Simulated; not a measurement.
A user runs the unnamed code on YCo2Si2 (I4/mmm, 5 atoms in the cell) and asks whether the run is sound. The aim is a self-consistent single point with DFT, PBEsol, plane waves, default PAW files made with PBE.

Input as run:

Input for the unnamed code:
```yaml
crystal:
  lattice:
    - [-1.891066, 1.891066, 6.217595]
    - [1.891066, -1.891066, 6.217595]
    - [1.891066, 1.891066, -6.217595]
  atoms:
    - { symbol: Y, position: [0.000000, 0.000000, 0.000000] }
    - { symbol: Co, position: [0.750000, 0.250000, 0.500000], spin: 3.0 }
    - { symbol: Co, position: [0.250000, 0.750000, 0.500000], spin: 3.0 }
    - { symbol: Si, position: [0.354500, 0.354500, 0.000000] }
    - { symbol: Si, position: [0.645500, 0.645500, 0.000000] }
basis:
  ecutwfc: 105.0
kpoints:
  mp_grid:
    grid: [6, 6, 6]
hamiltonian:
  xc: pbesol
  pseudopotentials:
    kind: paw
magnetization:
  spin_polarized: true
scf:
  occupations:
    method: cold
    width: 0.1
output:
  forces: true
  eigenvalues: true
  stress: true
```

Output, abridged:

```
WARN basis.ecutwfc = 105 eV is below the records' recommended cutoff, and the density's cutoff is lower with it unless basis.ecutrho_ratio is high enough to …
   [... lines left out ...]
Symmetry: 16 space group operations
Space group: I4/mmm (ITA 139), of the structure as read, at distance tolerance 4.5e-5 Å
Magnetic group: BNS 139.531 (UNI 1191), of the structure as read, at distance tolerance 4.5e-5 Å
k-points: 30 of 216
PAW frozen core: Y, regenerated for the run's functional, and the local potential with it
PAW frozen core: Co, regenerated for the run's functional, and the local potential with it
PAW frozen core: Si, regenerated for the run's functional, and the local potential with it
Initial density: superposition of atomic densities (chi_scale 0.1, normalization cell, long waves kept (reshape's long-wave potential 0.03 eV rms))
Starting moments: Σ|m| = 6 μB on 2 of 5 sites
Initial wavefunctions: pseudopotential atomic-orbital guess
Eigensolver: davidson
Functional: x = pbesol(κ = 0.804, μ = 0.12345679012345678), c = pbesol(β = 0.046)
SCF iter   1: F=—  HF=-14800.616510 eV  |F-HF|=—  |Δ(HF+E_count)|=         —  Δρ=9.39e-1 (↑9.39e-1 ↓5.58e-1)  dr2=1.19e3  dr2_m=3.13e1  M=1.156 μB ∫|m|=1.309 μB  β_m=0.30  ethr=3.10e-3  ⟨swp⟩=6.7  Hψ=8369  notcnv=0
Mixer restart at iter 1: flushing history
all-band conjugate gradients solve this SCF's bands
preconditioner: auto → Kerker (q_TF=auto, 2.503 Å⁻¹)
   [... lines left out ...]
SCF iter  14: F=—  HF=-14290.402032 eV  |F-HF|=—  |Δ(HF+E_count)|=   2.05e-7  S|Δr|=    0.00e0  Δρ=5.05e-6 (↑5.01e-6 ↓5.05e-6)  dr2=1.18e-7  dr2_m=9.81e-12  M=0.000 μB ∫|m|=0.000 μB  β_m=1.00  ethr=2.02e-9  ⟨swp⟩=2.3  Hψ=2532  notcnv=0  defer=206
SCF iter  15: F=-14290.402032 eV  HF=-14290.402032 eV  |F-HF|=2.55e-9  |Δ(HF+E_count)|=   2.70e-8  S|Δr|=    0.00e0  Δρ=1.33e-6 (↑1.33e-6 ↓1.33e-6)  dr2=1.03e-8  dr2_m=2.06e-12  M=0.000 μB ∫|m|=0.000 μB  ethr=1.89e-10  ⟨swp⟩=9.3  Hψ=8376  notcnv=0
SCF 1 converged in 15 iterations: F = -14290.402032 eV  dr2 = 1.03e-8
WARN: the starting moments were not kept: the SCF closed with an absolute magnetisation of 4.0e-6 μB, where they sum to 6 μB in size (2 sites) …
   [... lines left out ...]
Absolute magnetization: 0.0000 μB (∫|ρ↑−ρ↓|, with the PAW one-centre terms)
Free energy (F): -14290.402032 eV
Fermi energy:    11.084495 eV
   [... lines left out ...]
  atom   5  Si     0.00000000    -0.00000000     0.97371944
--- Stress (GPa, compression-positive) ---
      -90.444303       0.000000       0.000000
        0.000000     -90.444303       0.000000
        0.000000       0.000000    -170.436259
  P = ⅓ Tr σ = -117.1083 GPa (-1171.083 kbar)
  The stress holds the Pulay correction. Without it, at fixed plane waves, as pw.x and ABINIT print it: P = -3761.7266 GPa
```

Q: Is this run sound? If not, what is wrong?

A: The run is not sound. The fault is a basis or grid far too coarse for these potentials. Far below the cutoff that the potentials were made for, the basis cannot represent the orbitals near the nuclei, and energies, forces and above all the stress go wrong. To fix it, restore the cutoff that the potentials need and check convergence. The run converged in 15 iterations without an error; against the sound input the free energy rises by 187 eV/atom, the pressure goes from -15.17 to -117.1 GPa and the largest force goes from 0.460 to 0.974 eV/Å. At a fixed set of plane waves, without the program's Pulay estimate, the pressure is -3761.73 GPa against -15.23 GPa.

An input that runs soundly differs in these lines (not the only fix; some lines may just follow from the change or write a value another way):
```diff
-  ecutwfc: 105.0
+  ecutwfc: 30.9 Ry
-    width: 0.1
+    width: 0.0073 Ry
```

With that input, the run converged in 17 iterations: free energy E − TS (on the zero of these files) -15226.6588 eV; Fermi level (on the code's own zero) 10.79 eV; pressure -15.17 GPa; largest force (vector length) 0.460 eV/Å; size of the cell's spin moment 0.00 μB (DFT, PBEsol, plane waves, default PAW files made with PBE).

On the sound input: the starting cell was generated: these elements placed on a structure prototype, without a prior relaxation; it need not be a known phase or ordering of this composition. The starting moments vanished: the run ended non-magnetic, which need not be the lowest state. The program warned that a starting moment was not kept. With a pressure of about -15 GPa the cell is away from its equilibrium volume at this level. The unnamed code's pressure includes its estimate of the finite-basis (Pulay) stress.
